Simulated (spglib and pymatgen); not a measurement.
## ErAlPd in Pnma

Space group Pnma (No. 62); a = 6.8297 Å, b = 4.4021 Å, c = 7.6897 Å, α = β = γ = 90.00°

```json
[
 {"atom": "Er", "site": "4c", "symmetry": ".m.", "x": "0.0318", "y": "0.2500", "z": "0.3200"},
 {"atom": "Al", "site": "4c", "symmetry": ".m.", "x": "0.1434", "y": "0.2500", "z": "0.9383"},
 {"atom": "Pd", "site": "4c", "symmetry": ".m.", "x": "0.2292", "y": "0.7500", "z": "0.1191"}
]
```

List all atoms of the conventional cell.

12 atoms, in fractional coordinates:

```json
[
 {"atom": "Er", "x": "0.0318", "y": "0.2500", "z": "0.3200"},
 {"atom": "Er", "x": "0.4682", "y": "0.7500", "z": "0.8200"},
 {"atom": "Er", "x": "0.5318", "y": "0.2500", "z": "0.1800"},
 {"atom": "Er", "x": "0.9682", "y": "0.7500", "z": "0.6800"},
 {"atom": "Al", "x": "0.1434", "y": "0.2500", "z": "0.9383"},
 {"atom": "Al", "x": "0.3566", "y": "0.7500", "z": "0.4383"},
 {"atom": "Al", "x": "0.6434", "y": "0.2500", "z": "0.5617"},
 {"atom": "Al", "x": "0.8566", "y": "0.7500", "z": "0.0617"},
 {"atom": "Pd", "x": "0.2292", "y": "0.7500", "z": "0.1191"},
 {"atom": "Pd", "x": "0.2708", "y": "0.2500", "z": "0.6191"},
 {"atom": "Pd", "x": "0.7292", "y": "0.7500", "z": "0.3809"},
 {"atom": "Pd", "x": "0.7708", "y": "0.2500", "z": "0.8809"}
]
```

Structure: Materials Project mp-1102820, relaxed with DFT. By spglib and pymatgen, symprec 0.01 Å.
